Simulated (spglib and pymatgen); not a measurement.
Space group P-6 (No. 174); a = b = 9.020 Å, c = 3.633 Å, α = β = 90.00°, γ = 120.00°

| atom | site | symmetry | x | y | z |
|---|---|---|---|---|---|
| Ce | 1e | -6.. | 0.6667 | 0.3333 | 0.0000 |
| Ce | 1b | -6.. | 0.0000 | 0.0000 | 0.5000 |
| Co | 3j | m.. | 0.2714 | 0.0390 | 0.0000 |
| Co | 3j | m.. | 0.0608 | 0.5474 | 0.0000 |
| Co | 3k | m.. | 0.3859 | 0.2849 | 0.5000 |
| Co | 3k | m.. | 0.2094 | 0.4439 | 0.5000 |
| P | 3j | m.. | 0.2247 | 0.2629 | 0.0000 |
| P | 3k | m.. | 0.4394 | 0.0632 | 0.5000 |
| P | 1c | -6.. | 0.3333 | 0.6667 | 0.0000 |

Question: List all atoms of the conventional cell.

Answer: 21 atoms, in fractional coordinates:

```tsv
atom	x	y	z
Ce	0.6667	0.3333	0.0000
Ce	0.0000	0.0000	0.5000
Co	0.2714	0.0390	0.0000
Co	0.7676	0.7286	0.0000
Co	0.9610	0.2324	0.0000
Co	0.0608	0.5474	0.0000
Co	0.4526	0.5134	0.0000
Co	0.4866	0.9392	0.0000
Co	0.3859	0.2849	0.5000
Co	0.7151	0.1010	0.5000
Co	0.8990	0.6141	0.5000
Co	0.2094	0.4439	0.5000
Co	0.2345	0.7906	0.5000
Co	0.5561	0.7655	0.5000
P	0.0382	0.7753	0.0000
P	0.2247	0.2629	0.0000
P	0.7371	0.9618	0.0000
P	0.4394	0.0632	0.5000
P	0.6238	0.5606	0.5000
P	0.9368	0.3762	0.5000
P	0.3333	0.6667	0.0000
```

The structure is the DFT-relaxed one (GGA, GGA+U or r2SCAN) of Materials Project entry mp-1191328. Analysis: spglib and pymatgen, 0.01 Å.
